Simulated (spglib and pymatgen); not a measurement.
**HoH$_{3}$O$_{3}$: a form to analyse**

```cif
data_H6Ho2O6
_chemical_formula_sum 'Ho2 H6 O6'
_space_group_name_H-M_alt 'P63/m'
_space_group_IT_number 176
_space_group_name_Hall '-P 6c'
_cell_length_a 6.32222
_cell_length_b 6.32222
_cell_length_c 3.52553
_cell_angle_alpha 90.000
_cell_angle_beta 90.000
_cell_angle_gamma 120.000
loop_
_atom_site_label
_atom_site_type_symbol
_atom_site_symmetry_multiplicity
_atom_site_Wyckoff_symbol
_atom_site_fract_x
_atom_site_fract_y
_atom_site_fract_z
_atom_site_occupancy
Ho1 Ho 2 c 0.33333 0.66667 0.25000 1
H1 H 6 h 0.27880 0.13879 0.25000 1
O1 O 6 h 0.39771 0.31275 0.25000 1
```

Q: List the strongest reflections for Fe Kα radiation (λ = 1.93735 Å).

A: Simulated powder pattern, Fe Kα, λ = 1.93735 Å (kinematic, ideal powder, no thermal factors, no anomalous dispersion; the 30 strongest lines at most, above 1 %, up to 2θ = 90°):

```
2θ (°)  d (Å)  I/Imax (%)                    hkl
------  -----  ----------  ---------------------
20.38   5.475         100             (1 0 -1 0)
35.69   3.161          73             (1 1 -2 0)
38.15   2.964          96             (1 0 -1 1)
41.44   2.738          17             (2 0 -2 0)
48.61   2.354         3.5             (1 1 -2 1)
53.23   2.162          65             (2 0 -2 1)
55.82   2.069          13  (2 1 -3 0)+(1 2 -3 0)
64.11   1.825          23             (3 0 -3 0)
65.74   1.785          60  (2 1 -3 1)+(1 2 -3 1)
66.67   1.763         9.5                 (0002)
70.52   1.678         8.0             (1 0 -1 2)
75.59   1.581          11             (2 2 -4 0)
77.98   1.540          19             (1 1 -2 2)
79.27   1.519         6.2  (3 1 -4 0)+(1 3 -4 0)
81.63   1.482         5.2             (2 0 -2 2)
87.98   1.395          22  (1 3 -4 1)+(3 1 -4 1)
```

Structure: Materials Project mp-24075, relaxed with DFT. Worked out with spglib and pymatgen to 0.01 Å.
